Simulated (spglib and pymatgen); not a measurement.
Space group P4/nmm, origin choice 1 (No. 129); a = b = 3.7736 Å, c = 5.8794 Å, α = β = γ = 90.00°

| atom | site | symmetry | x | y | z |
|---|---|---|---|---|---|
| Cu | 2a | -4m2 | 0.0000 | 0.0000 | 0.0000 |
| Cu | 2c | 4mm | 0.5000 | 0.0000 | 0.3000 |
| As | 2c | 4mm | 0.0000 | 0.5000 | 0.2870 |

Problem. List all atoms of the conventional cell.

Solution. 6 atoms, in fractional coordinates:

```json
[
 {"atom": "Cu", "x": "0.0000", "y": "0.0000", "z": "0.0000"},
 {"atom": "Cu", "x": "0.5000", "y": "0.5000", "z": "0.0000"},
 {"atom": "Cu", "x": "0.0000", "y": "0.5000", "z": "0.7000"},
 {"atom": "Cu", "x": "0.5000", "y": "0.0000", "z": "0.3000"},
 {"atom": "As", "x": "0.0000", "y": "0.5000", "z": "0.2870"},
 {"atom": "As", "x": "0.5000", "y": "0.0000", "z": "0.7130"}
]
```

Structure: Materials Project mp-7474, relaxed with DFT. (spglib and pymatgen; tolerance 0.01 Å.)
